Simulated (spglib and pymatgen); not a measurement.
The cell below is in an arbitrary setting: basis, origin, orientation and order of atoms are not standard.

```yaml
crystal:
  lattice:
    - [4.09760, 1.95062, -10.17511]
    - [0.86374, -9.39743, -2.35342]
    - [-2.06688, -8.65788, -2.49211]
  atoms:
    - { symbol: Ca, position: [0.08524, 0.31836, 0.55374] }
    - { symbol: Ca, position: [0.27266, 0.13094, 0.24116] }
    - { symbol: Ca, position: [0.77266, 0.13094, 0.22800] }
    - { symbol: Ca, position: [0.58524, 0.31836, 0.54058] }
    - { symbol: Fe, position: [0.82462, 0.57898, 0.45634] }
    - { symbol: Fe, position: [0.81876, 0.08484, 0.59849] }
    - { symbol: Fe, position: [0.32462, 0.57898, 0.11674] }
    - { symbol: Fe, position: [0.53914, 0.36446, 0.81887] }
    - { symbol: Fe, position: [0.31876, 0.08484, 0.96287] }
    - { symbol: Fe, position: [0.03914, 0.36446, 0.18325] }
    - { symbol: Fe, position: [0.53328, 0.87032, 0.66500] }
    - { symbol: Fe, position: [0.03328, 0.87032, 0.32540] }
    - { symbol: O, position: [0.50222, 0.90138, 0.13181] }
    - { symbol: O, position: [0.21219, 0.19141, 0.44958] }
    - { symbol: O, position: [0.76477, 0.63883, 0.18194] }
    - { symbol: O, position: [0.26477, 0.63883, 0.27144] }
    - { symbol: O, position: [0.71219, 0.19141, 0.89864] }
    - { symbol: O, position: [0.90449, 0.49911, 0.73631] }
    - { symbol: O, position: [0.45341, 0.95019, 0.78523] }
    - { symbol: O, position: [0.14571, 0.25789, 0.88310] }
    - { symbol: O, position: [0.85568, 0.54792, 0.98527] }
    - { symbol: O, position: [0.35568, 0.54792, 0.64993] }
    - { symbol: O, position: [0.95341, 0.95019, 0.04543] }
    - { symbol: O, position: [0.00222, 0.90138, 0.79647] }
    - { symbol: O, position: [0.59313, 0.81047, 0.51030] }
    - { symbol: O, position: [0.09313, 0.81047, 0.59980] }
    - { symbol: O, position: [0.40449, 0.49911, 0.99651] }
    - { symbol: O, position: [0.64571, 0.25789, 0.33216] }
```

Problem. Reduce this cell to its standard setting and name the space group.

Solution. Orthorhombic, point group mmm, Pearson symbol oP28; the primitive cell holds 28 atoms. Sites, in one of the equivalent choices of origin:

Space group Pnma (No. 62); a = 9.2435 Å, b = 3.0257 Å, c = 10.7226 Å, α = β = γ = 90.00°

| atom | site | symmetry | x | y | z |
|---|---|---|---|---|---|
| Ca | 4c | .m. | 0.2566 | 0.2500 | 0.1563 |
| Fe | 4c | .m. | 0.0802 | 0.7500 | 0.3957 |
| Fe | 4c | .m. | 0.4322 | 0.2500 | 0.3898 |
| O | 4c | .m. | 0.0823 | 0.7500 | 0.0733 |
| O | 4c | .m. | 0.0255 | 0.2500 | 0.2832 |
| O | 4c | .m. | 0.1199 | 0.2500 | 0.5245 |
| O | 4c | .m. | 0.2052 | 0.2500 | 0.8358 |

The structure is the DFT-relaxed one (GGA, GGA+U or r2SCAN) of Materials Project entry mp-20547. Worked out with spglib and pymatgen to 0.01 Å.
